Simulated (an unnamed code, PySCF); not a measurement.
Process, species as SMILES: [CH3][Ge]([CH3])([CH3])[F] -> [CH3] (CH3) + [CH3][Ge]([CH3])[F] (the C-Ge bond at the site shown breaks; other sites are not compared here)
Each molecule is optimised on its own at B3LYP-D3(BJ)/def2-TZVP (unnamed code).

Wanted: bond dissociation energy (enthalpy at 298 K, with B3LYP-D3(BJ) rigid-rotor harmonic-oscillator terms from PySCF), in eV. Valence correlation only, unless marked. UHF or UKS for open shells. No spin-orbit coupling. The frozen core is the preceding noble-gas configuration, with the filled d and f shells of earlier blocks. Non-relativistic. CBS marks a two-point X^-3 extrapolation of the correlation energy; Hartree-Fock from the larger set. [CCSD(T)-MP2]/basis is that difference in the basis named.

| level | program | bond dissociation energy (eV) |
|---|---|---|
| BLYP/def2-TZVPD | unnamed code | 3.10 |
| r2SCAN-D4/def2-TZVPD | unnamed code + dftd4 | 3.31 |
| PBE0-D3(BJ)/def2-TZVP | unnamed code + dftd3 | 3.50 |
| PBE0/def2-QZVPP | unnamed code | 3.42 |
| BHLYP-D3(BJ)/def2-TZVPD | unnamed code + dftd3 | 3.39 |
| BHLYP/def2-TZVPD | unnamed code | 3.29 |
| HSE06-D3(BJ)/def2-TZVPD | unnamed code + dftd3 | 3.48 |
| HSE06-D4/def2-TZVPD | unnamed code + dftd4 | 3.49 |
| B2GP-PLYP-D3(BJ)/def2-TZVPD | unnamed code + dftd3 | 3.52 |
| B2PLYP-D4/def2-TZVPD | unnamed code + dftd4 | 3.46 |
| RPA@PBE/cc-pVTZ | unnamed code | 3.43 |
| MP2/STO-3G | unnamed code | 4.52 |
| MP2/cc-pVQZ | unnamed code | 3.72 |
| SCS-MP2/cc-pVDZ | unnamed code | 3.52 |
| SCS-MP2/cc-pVTZ | unnamed code | 3.63 |
| SCS-MP2/cc-pVQZ | unnamed code | 3.68 |
| CCSD/STO-3G | unnamed code | 4.47 |
| CCSD/cc-pVTZ | unnamed code | 3.48 |
| CCSD/cc-pVQZ | unnamed code | 3.51 |
| RI-MP2/CBS(cc-pVTZ,cc-pVQZ)+[CCSD(T)-MP2]/cc-pVQZ | unnamed code | 3.63 |
| CCSD(T)/CBS(cc-pVTZ,cc-pVQZ) | unnamed code | 3.63 |
